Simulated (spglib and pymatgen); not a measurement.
Space group Pnma (No. 62); a = 7.551 Å, b = 4.485 Å, c = 8.643 Å, α = β = γ = 90.00°

| atom | site | symmetry | x | y | z |
|---|---|---|---|---|---|
| Sr | 4c | .m. | 0.0295 | 0.2500 | 0.6808 |
| Cd | 4c | .m. | 0.1449 | 0.2500 | 0.0657 |
| Pt | 4c | .m. | 0.2703 | 0.2500 | 0.3775 |

List the strongest reflections for Cu Kα radiation (λ = 1.54184 Å).

Simulated powder pattern, Cu Kα, λ = 1.54184 Å (kinematic, ideal powder, no thermal factors, no anomalous dispersion; the 30 strongest lines at most, above 1 %, up to 2θ = 90°):

```csv
2θ (°),I/Imax (%),hkl
15.58,13,(101)
22.33,28,(011)
23.56,21,(200)
23.72,30,(102)
25.29,15,(111)
30.96,11,(210)
31.09,49,(112)
32.69,100,(211)
33.29,8.2,(103)
37.09,57,(013)
37.20,24,(301)
39.03,41,(113)
40.22,48,(020)
41.52,35,(302)
41.81,13,(004)
42.49,24,(311)
44.41,19,(213)
47.23,10,(122)
48.55,11,(204)
55.94,15,(321)
59.18,24,(322)
59.40,9.3,(024)
60.09,12,(314)
64.81,9.6,(224)
66.03,9.3,(106)
66.18,16,(511)
68.36,12,(231)
69.18,9.6,(315)
71.04,8.4,(033)
80.22,11,(126)
```

Structure: Materials Project mp-1102073, relaxed with DFT. By spglib and pymatgen, symprec 0.01 Å.
